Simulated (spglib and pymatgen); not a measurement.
**SrRuO₃: a form to analyse**

The cell below is in an arbitrary setting: basis, origin, orientation and order of atoms are not standard.

```yaml
crystal:
  lattice:
    - [-5.10874, -3.13468, 7.56293]
    - [7.31490, -3.92112, -4.88725]
    - [5.05774, 8.26740, -5.46997]
  atoms:
    - { symbol: O, position: [0.02514, 0.03681, 0.77945] }
    - { symbol: O, position: [0.74590, 0.64719, 0.88983] }
    - { symbol: O, position: [0.52329, 0.53426, 0.50145] }
    - { symbol: O, position: [0.69775, 0.59234, 0.11783] }
    - { symbol: O, position: [0.03254, 0.03681, 0.28685] }
    - { symbol: O, position: [0.25515, 0.14974, 0.67523] }
    - { symbol: O, position: [0.13945, 0.59234, 0.05953] }
    - { symbol: O, position: [0.08159, 0.53426, 0.55975] }
    - { symbol: O, position: [0.69685, 0.14974, 0.61693] }
    - { symbol: O, position: [0.63899, 0.09166, 0.11715] }
    - { symbol: O, position: [0.75330, 0.64719, 0.39723] }
    - { symbol: O, position: [0.08069, 0.09166, 0.05885] }
    - { symbol: Ru, position: [0.38922, 0.34200, 0.08834] }
    - { symbol: Ru, position: [0.38922, 0.34200, 0.58834] }
    - { symbol: Ru, position: [0.88922, 0.84200, 0.08834] }
    - { symbol: Ru, position: [0.88922, 0.84200, 0.58834] }
    - { symbol: Sr, position: [0.66832, 0.09537, 0.36407] }
    - { symbol: Sr, position: [0.11012, 0.58863, 0.81261] }
    - { symbol: Sr, position: [0.62360, 0.09537, 0.81935] }
    - { symbol: Sr, position: [0.15484, 0.58863, 0.35733] }
```

**Question.** Find the space group, the conventional cell and the occupied Wyckoff positions.

**Answer.** Orthorhombic, point group mmm, Pearson symbol oP20; the primitive cell holds 20 atoms. Sites, in one of the equivalent choices of origin:

Space group Pnma (No. 62); a = 5.5433 Å, b = 7.8766 Å, c = 5.5752 Å, α = β = γ = 90.00°

```
atom  site  symmetry       x       y       z
----  ----  --------  ------  ------  ------
Sr      4c       .m.  0.0224  0.2500  0.9966
Ru      4b        -1  0.0000  0.0000  0.5000
O       8d         1  0.2209  0.5287  0.2210
O       4c       .m.  0.4963  0.2500  0.0552
```

Structure: Materials Project mp-22390, relaxed with DFT. Analysis: spglib and pymatgen, 0.01 Å.
